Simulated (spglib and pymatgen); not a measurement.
Space group P2₁/c (No. 14); a = 6.137 Å, b = 11.300 Å, c = 6.190 Å, α = γ = 90.00°, β = 113.76°

```
atom  site  symmetry       x       y       z
----  ----  --------  ------  ------  ------
Sr      4e         1  0.2736  0.6297  0.1099
Sn      2a        -1  0.0000  0.0000  0.0000
H       4e         1  0.1411  0.1969  0.2262
H       4e         1  0.2455  0.3790  0.3278
H       4e         1  0.5847  0.4155  0.3138
H       4e         1  0.3670  0.2619  0.0533
O       4e         1  0.0206  0.6712  0.3759
O       4e         1  0.1200  0.4403  0.2459
O       4e         1  0.6505  0.4783  0.2495
O       4e         1  0.4556  0.2756  0.4717
```

Problem. List the strongest reflections for Cu Kα radiation (λ = 1.54184 Å).

Solution. Simulated powder pattern, Cu Kα, λ = 1.54184 Å (kinematic, ideal powder, no thermal factors, no anomalous dispersion; the 30 strongest lines at most, above 1 %, up to 2θ = 90°):

```tsv
2θ (°)	I/Imax (%)	hkl
15.68	53	(020)
15.78	39	(100)
17.63	78	(110)
18.90	25	(-1 1 1)
22.22	33	(021)
22.32	67	(120)
23.34	65	(-1 2 1)
27.64	100	(111)
28.45	69	(031)
28.53	27	(130)
29.03	58	(-1 0 2)
29.35	76	(-1 3 1)
30.33	56	(-2 1 1)
30.91	30	(121)
32.59	17	(012)
33.16	31	(-1 2 2)
35.68	34	(-2 1 2)
42.03	50	(211)
43.09	37	(051)
43.15	16	(150)
43.72	24	(-1 5 1)
44.21	15	(122)
45.54	48	(240)
47.40	19	(-3 2 1)
47.73	27	(-2 4 2)
50.54	31	(-1 3 3)
50.98	15	(023)
52.76	29	(142)
53.90	19	(-3 1 3)
57.02	14	(-3 4 2)
```

Coordinates from mp-1198515 of the Materials Project (computed, not measured). (spglib and pymatgen; tolerance 0.01 Å.)
